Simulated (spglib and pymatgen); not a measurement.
```cif
data_C24La16
_chemical_formula_sum 'La16 C24'
_space_group_name_H-M_alt 'I-43d'
_space_group_IT_number 220
_space_group_name_Hall 'I -4bd 2c 3'
_cell_length_a 8.82634
_cell_length_b 8.82634
_cell_length_c 8.82634
_cell_angle_alpha 90.000
_cell_angle_beta 90.000
_cell_angle_gamma 90.000
loop_
_atom_site_label
_atom_site_type_symbol
_atom_site_symmetry_multiplicity
_atom_site_Wyckoff_symbol
_atom_site_fract_x
_atom_site_fract_y
_atom_site_fract_z
_atom_site_occupancy
La1 La 16 c 0.05219 0.05219 0.05219 1
C1 C 24 d 0.00000 0.25000 0.30013 1
```

**Question.** With the formal charges La +3, C -2, give the electrostatic site potentials and the Ewald energy per formula unit.

**Answer.** Ewald energy -109.58 eV per La2C3 (-10573 kJ/mol). Potentials: La (16c) -26.26 V, C (24d) 10.27 V (zero of potential: the cell average). This is the point-charge term alone, without repulsion, polarisation or covalency.

Coordinates from mp-1184 of the Materials Project (computed, not measured). Analysis: spglib and pymatgen, 0.01 Å.
